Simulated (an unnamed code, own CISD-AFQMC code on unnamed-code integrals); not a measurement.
H2SSi, SMILES `[SiH]S` (excited triplet; H–Si–S–H torsion 93°) (charge 0, multiplicity 3). This triplet is an excited state, 1.55 eV above the relaxed singlet at the level composite: frozen-core CCSD(T) with HF/cc-pVQZ and the correlation energy extrapolated as X^-3 from cc-pVTZ and cc-pVQZ, plus phaseless AFQMC minus CCSD(T) in cc-pVTZ // PBE0-D3(BJ)/def2-TZVP (unnamed code).

Z-matrix (Å, degrees):
```
Si
H 1 1.4965
S 1 2.1142 2 117.87
H 3 1.3476 1 98.26 2 -93.07
```
Charge 0, spin multiplicity 3.

Frozen-core energies in cc-pVDZ from the unnamed code at a geometry from PBE0-D3(BJ)/def2-TZVP; the HF reference has <S^2> = 2.01 and the T1 diagnostic is 0.020.

| level | energy (Ha) |
|---|---|
| HF | -687.57987 |
| MP2 | -687.77883 |
| CCSD | -687.81139 |

Problem. Estimate the energies of CCSD(T), CCSDT, phaseless AFQMC, CISD trial (own CISD-AFQMC code on the unnamed code integrals; ±0.22 mHa) and CCSDT(Q), and give each level's difference from CCSDT(Q).

Solution. 
```
level                                                                             energy (Ha)  difference from CCSDT(Q) (mHa)
--------------------------------------------------------------------------------  -----------  ------------------------------
MP2                                                                                -687.77883                           40.78
CCSD                                                                               -687.81139                            8.22
CCSD(T)                                                                            -687.81806                            1.55
CCSDT                                                                              -687.81912                            0.49
phaseless AFQMC, CISD trial (own CISD-AFQMC code on the unnamed code integrals; ±0.22 mHa)   -687.81940                            0.21
CCSDT(Q)                                                                           -687.81961                            0.00
```
